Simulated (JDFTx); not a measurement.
```yaml
surface: Pt2W(011), W outermost, slab composition Pt4W3
bulk: Pt2W, Immm, lattice of mp-1018129 (not re-optimised)
slab: 7 atoms in 7 planes, 1x1, 7.2 Å between the outermost planes
in-plane cell: 2.773 × 4.806 Å, 12.76 Å²
cell_height: 23.2 Å
sampling: 8×8×1 k mesh, Fermi smearing 0.01 Ha, no spin polarisation
```

Whether this polymorph is the ambient one wasn't checked.

Computed with JDFTx (a modified build): PBE, GBRV ultrasoft potentials, plane waves to 20/100 Ha. Vacuum. The outer atoms relax from bulk positions, keeping the cell's symmetry; the lattice is not PBE's own optimum in this code, and that strain can shift the moves by a few hundredths of an ångström. Input:

```
lattice \
  5.2397003175 -2.6198501588 0.0000000000 \
  0.0000000000 8.6965900178 0.0000000000 \
  0.0000000000 0.0000000000 43.8416460913
coords-type Lattice
ion Pt 0.4380817380 0.8761634770 -0.1022792900 0
ion Pt 0.1722037440 0.3444074870 -0.0519369430 0
ion Pt 0.6236043610 0.2472087230 0.0519369430 0
ion Pt 0.3577263670 0.7154527330 0.1022792900 0
ion W 0.7123814300 0.4247628590 -0.1542162330 1
ion W 0.8979040530 0.7958081050 0.0000000000 0
ion W 0.0834266750 0.1668533510 0.1542162330 1
ion-species pseudo/pt_pbe_v1.4.upf
ion-species pseudo/w_pbe_v1.2.upf
elec-cutoff 20 100
elec-ex-corr gga-PBE
coulomb-interaction Slab 001
coulomb-truncation-embed 0 0 0
kpoint-folding 8 8 1
elec-smearing Fermi 0.01
lcao-params 10
elec-n-bands 68
electronic-scf nIterations 100 energyDiffThreshold 1e-07
ionic-minimize nIterations 10 energyDiffThreshold 1e-5 knormThreshold 4e-4
dump-name vac.$VAR
dump End State Ecomponents EigStats BandEigs Forces ElecDensity IonicPositions Fillings Kpoints Dtot
```

Problem. How far do the free atoms of the upper face move along the normal, and how much energy is released?

Solution. W (atom 7) -0.14 Å (positive: outward). The free energy falls by 0.224 eV per cell, 141 mJ/m².
